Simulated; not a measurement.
**Hf1-xTixO2 monoclinic: energy of mixing**

What does it cost to mix the two end members?

Calculated with an electronic-structure code, PBEsol, PAW files of the set soft_1, cutoff 600 eV, Fermi–Dirac smearing 0.02 eV, k-mesh 5×5×5, no spin polarisation, no spin-orbit coupling.

Each composition is one ordered cell of the monoclinic structure with 4 sites to fill (x is the share of Ti on the Hf sites), chosen so that its near-neighbour pairs are as close to random as the cell allows, with cell and atoms relaxed. The cell at x = 0.25: a = 5.0306 Å, b = 5.0973 Å, c = 5.2371 Å, α = 89.34°, β = 99.48°, γ = 89.38°.

```csv
atom,x,y,z
Hf,0.7151,0.5445,0.2885
Hf,0.7216,0.9595,0.7906
Hf,0.2818,0.4577,0.7121
Ti,0.2574,0.0501,0.2056
O,0.4386,0.7743,0.4666
O,0.5455,0.2463,0.0320
O,0.5598,0.2537,0.5264
O,0.4544,0.7383,0.9755
O,0.0735,0.3160,0.3418
O,0.9509,0.8297,0.1557
O,0.9276,0.6643,0.6507
O,0.0738,0.1656,0.8545
```

| x | formula | space group | mixing energy for each mixed site (meV) |
| --- | --- | --- | --- |
| 0 | HfO2 | P2_1/c | 0.0 |
| 0.25 | Hf3TiO8 | P1 | 45.7 |
| 0.75 | HfTi3O8 | P1 | 50.1 |
| 1 | TiO2 | P2_1/c | 0.0 |

**Question.** Fit the trend and give the value at x = 0.5, a row left out above.

The law is y = (1 − x) y0 + x y1 − b x(1 − x). With w = x(1 − x) and δ the distance of each inner row from the straight line, b = −Σδw/Σw².

```
   x       w     δ
0.25  0.1875  45.7
0.75  0.1875  50.1
```

Σδw = 17.96 and Σw² = 0.07031, so b = −255 meV. At x = 0.5 the law gives 63.9 meV. The run itself gives 82.8 meV, so the estimate misses by 18.9 meV, more than the largest misfit of the fitted rows (2.2 meV).

The interaction parameter of a regular solution is Ω = −b = 255 meV for each mixed site. It is positive, and Ω/2k_B = 1482 K is the top of the miscibility gap in that model, a rough figure that leaves out vibrations, ordering and substrate strain. One end member is not in its stable structure here, so this is mixing within one structure type.

One small ordered cell stands for each composition, so a random alloy may differ.

Measured cost of this study's runs, whether or not they are used above (cell relaxation and bands, PBEsol, 12 atoms, k-mesh 5×5×5, cutoff 600 eV), on shared hosts:

| formula | hardware | wall time |
| --- | --- | --- |
| HfO2 | 4 threads of Arm Neoverse V2 | 2.2 min |
| Hf3TiO8 | 4 threads of Arm Neoverse V1 | 7.8 min |
| HfTiO4 | 4 threads of Arm Neoverse V1 | 4.5 min |
| HfTi3O8 | 4 threads of Arm Neoverse V1 | 5.7 min |
| TiO2 | 4 threads of Arm Neoverse V1 | 1.9 min |

[Logs are printed without paths, hosts, clocks, repeated set-up lines and the standing remarks that a program may print on its own settings, such as how far it seeks lower states.]
